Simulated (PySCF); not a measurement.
Gas-phase reaction: ZrCl₄ + H + OH → ZrCl₄.H₂O

Method: PySCF energies plus ideal-gas RRHO corrections (1 bar). † marks an energy on the PBE0/def2-TZVP geometry and frequencies; other levels use their own. MP2 freezes the core. Open shells (unrestricted): H (multiplicity 2), OH (multiplicity 2); the rest are closed-shell singlets. Spin-orbit splitting is ignored; it lowers the true energy and changes the entropy of OH. Zr: scalar-relativistic def2 core potential, no spin-orbit coupling. Adducts (ZrCl₄.H₂O) have no counterpoise correction, and HF, PBE, BLYP, B3LYP and PBE0 lack dispersion. ZrCl₄.H₂O: computed as isolated molecules; such fragments, hydroxides, amides, oligomers or adducts are transient or little studied in the gas. MP2 isn't extrapolated to the basis-set limit.

PBE/def2-SVP gives ΔH°(298 K) = -563 kJ.

What do LDA/def2-TZVP†, MP2/def2-TZVPP†, BLYP/def2-TZVP† give?

LDA/def2-TZVP†: -645 kJ; MP2/def2-TZVPP†: -567 kJ; BLYP/def2-TZVP†: -515 kJ. For scale, ΔH°(298 K) is -563 kJ at this level, -554 kJ at ωB97M-V/def2-TZVP†, and runs from -785 to -381 kJ over the 17 levels computed († marks an energy on the PBE0/def2-TZVP geometry).
